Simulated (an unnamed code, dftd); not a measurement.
Reaction: C2H4O2 (SMILES CC(=O)O) + H+ → C2H5O2+ (SMILES CC(O)=[OH+]) (other sites are not all compared here)
Each species at its own B3LYP-D3(BJ)/def2-TZVP minimum (unnamed code), one conformer.

Property: proton affinity (0 K, harmonic B3LYP-D3(BJ) zero-point energies), positive where energy is released, in kcal/mol. Open shells are spin-unrestricted; no spin-orbit coupling. Cores are frozen in correlated methods. Rows without X2C or -DK are non-relativistic. CBS(X,Y): correlation extrapolated as X^-3, Hartree-Fock from the larger set. A bracket is a step between two methods taken in the basis named. Functionals run without relativity, which enters their misses. Double hybrids freeze cores in their MP2 part. 'core' is core correlation in cc-pwCVTZ, 'X2C' scalar relativity in cc-pVTZ-DK, both at CCSD(T).

```csv
level,program,proton affinity (kcal/mol),difference against the last row
r2SCANh-D4/def2-TZVPD,unnamed code + dftd4,189.2,2.1
r2SCANh/def2-TZVPD,unnamed code,189.3,2.2
wB97X-V/def2-TZVPD,unnamed code,188.8,1.7
B2PLYP/def2-TZVPD,unnamed code,185.9,-1.2
B2GP-PLYP-D4/def2-TZVPD,unnamed code + dftd4,186.0,-1.1
B2GP-PLYP/def2-TZVPD,unnamed code,186.1,-1.0
MP2/cc-pVTZ,unnamed code,187.2,0.1
MP2/cc-pVQZ,unnamed code,185.6,-1.5
CCSD/cc-pVTZ,unnamed code,190.9,3.8
"CCSD/CBS(cc-pVTZ,cc-pVQZ)",unnamed code,188.9,1.8
"CCSD(T)/CBS(cc-pVTZ,cc-pVQZ) + core + X2C",unnamed code,187.2,0.1
CCSDT(Q)/cc-pVDZ,unnamed code,192.0,4.9
"CCSD(T)/CBS(cc-pVTZ,cc-pVQZ) + [CCSDT(Q) - CCSD(T)]/cc-pVDZ + core + X2C",unnamed code,187.1,0.0
```
